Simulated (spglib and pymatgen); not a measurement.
**In$_{7}$Cu$_{10}$ in C2/m**

```cif
data_Cu40In28
_chemical_formula_sum 'In28 Cu40'
_space_group_name_H-M_alt 'C2/m'
_space_group_IT_number 12
_space_group_name_Hall '-C 2y'
_cell_length_a 13.81118
_cell_length_b 11.85527
_cell_length_c 6.69710
_cell_angle_alpha 90.000
_cell_angle_beta 90.906
_cell_angle_gamma 90.000
loop_
_atom_site_label
_atom_site_type_symbol
_atom_site_symmetry_multiplicity
_atom_site_Wyckoff_symbol
_atom_site_fract_x
_atom_site_fract_y
_atom_site_fract_z
_atom_site_occupancy
In1 In 8 j 0.34440 0.22440 0.38560 1
In2 In 4 i 0.03520 0.50000 0.28260 1
In3 In 8 j 0.06880 0.22590 0.19680 1
In4 In 4 i 0.23690 0.00000 0.06540 1
In5 In 4 i 0.16590 0.00000 0.49920 1
Cu1 Cu 8 j 0.39330 0.38910 0.15230 1
Cu2 Cu 8 j 0.40550 0.11250 0.06020 1
Cu3 Cu 4 h 0.50000 0.38820 0.50000 1
Cu4 Cu 8 j 0.20510 0.38690 0.27530 1
Cu5 Cu 4 i 0.04890 0.00000 0.16690 1
Cu6 Cu 4 e 0.25000 0.25000 0.00000 1
Cu7 Cu 4 i 0.35070 0.00000 0.39170 1
```

Question: Decompose the zone-centre vibrations into irreducible representations and say which are IR or Raman active.

Answer: Point group 2/m, 34 atoms in the primitive cell, 102 modes. Γ = 26Ag + 22Bg + 24Au + 30Bu. Acoustic: Au + 2Bu. IR active: 23Au + 28Bu. Raman active: 26Ag + 22Bg. Silent: none. (Labels as in phonopy's character tables, standard setting.)

Question: Can this crystal be polar, piezoelectric or chiral, and how many independent tensor components has it?

Answer: 
| Property | Value |
|---|---|
| Point group | 2/m |
| Centre of inversion | yes |
| Chiral (Sohncke) group | no |
| Spontaneous polarisation | forbidden |
| Dielectric tensor | 4 independent; non-zero ε11, ε22, ε33, ε13 |
| Piezoelectric tensor | all zero |
| Elastic tensor | 13 independent; non-zero C11, C12, C13, C15, C22, C23, C25, C33, C35, C44, C46, C55, C66 |

(Cartesian frame: b along y, a along x; Voigt indices.)

The structure is the DFT-relaxed one (GGA, GGA+U or r2SCAN) of Materials Project entry mp-646039. By spglib and pymatgen, symprec 0.01 Å.
